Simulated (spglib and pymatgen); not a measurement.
Space group P2₁/c (No. 14); a = 5.898 Å, b = 5.982 Å, c = 10.155 Å, α = γ = 90.00°, β = 124.81°

```tsv
atom	site	symmetry	x	y	z
Sr	4e	1	0.2375	0.0373	0.2492
Gd	2b	-1	0.5000	0.5000	0.5000
Mo	2c	-1	0.0000	0.0000	0.5000
O	4e	1	0.7744	0.3016	0.0411
O	4e	1	0.1481	0.2716	0.4479
O	4e	1	0.3211	0.4758	0.2314
```

**Question.** Which lines does a powder of this crystal give with Ag Kα radiation (λ = 0.560885 Å)?

**Answer.** Simulated powder pattern, Ag Kα, λ = 0.560885 Å (kinematic, ideal powder, no thermal factors, no anomalous dispersion; the 30 strongest lines at most, above 1 %, up to 2θ = 30°):

```csv
2θ (°),I/Imax (%),hkl
7.66,18,(-1 1 1)
7.71,7.5,(002)
10.76,48,(020)
10.83,100,(111)
10.91,46,(-2 0 2)
10.92,100,(-1 1 3)
12.73,6.1,(-2 1 1)
15.35,58,(-2 2 2)
15.46,30,(004)
18.73,20,(131)
18.79,21,(-1 3 3)
18.86,40,(-3 1 1)+(202)
18.88,25,(024)
19.02,28,(-3 1 5)
19.08,11,(-2 0 6)
21.62,8.2,(040)
21.76,18,(222)
21.93,9.0,(-4 0 4)
21.95,18,(-2 2 6)
24.27,8.1,(-2 4 2)
24.33,9.7,(-3 3 1)
24.46,9.5,(-3 3 5)
24.48,20,(115)+(-4 2 4)
24.61,12,(-1 1 7)+(-2 4 3)
26.69,7.5,(044)
28.94,6.4,(420)
28.97,6.4,(313)
29.04,7.2,(-5 1 3)
29.22,7.0,(-5 1 7)
29.30,7.4,(-3 1 9)
```

Coordinates from mp-1105454 of the Materials Project (computed, not measured). (spglib and pymatgen; tolerance 0.01 Å.)
